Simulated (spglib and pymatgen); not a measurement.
K(CuSe)$_{2}$ structure problem

The cell below is in an arbitrary setting: basis, origin, orientation and order of atoms are not standard.

```yaml
crystal:
  lattice:
    - [-1.96710, 1.96710, 6.91412]
    - [1.96710, -1.96710, 6.91412]
    - [3.93420, 0.00000, -13.82823]
  atoms:
    - { symbol: Cu, position: [0.86067, 0.56289, 0.18979] }
    - { symbol: Cu, position: [0.36067, 0.06289, 0.18979] }
    - { symbol: K, position: [0.61067, 0.31289, 0.68979] }
    - { symbol: Se, position: [0.25477, 0.95699, 0.68979] }
    - { symbol: Se, position: [0.96657, 0.66879, 0.68979] }
```

### Question
Reduce this cell to its standard setting and name the space group.

### Answer
Tetragonal, point group 4/mmm, Pearson symbol tI10; the primitive cell holds 5 atoms. Sites, in one of the equivalent choices of origin:

Space group I4/mmm (No. 139); a = b = 3.934 Å, c = 13.828 Å, α = β = γ = 90.00°

| atom | site | symmetry | x | y | z |
|---|---|---|---|---|---|
| K | 2b | 4/mmm | 0.0000 | 0.0000 | 0.5000 |
| Cu | 4d | -4m2 | 0.0000 | 0.5000 | 0.2500 |
| Se | 4e | 4mm | 0.0000 | 0.0000 | 0.1441 |

Coordinates from mp-567657 of the Materials Project (computed, not measured). By spglib and pymatgen, symprec 0.01 Å.
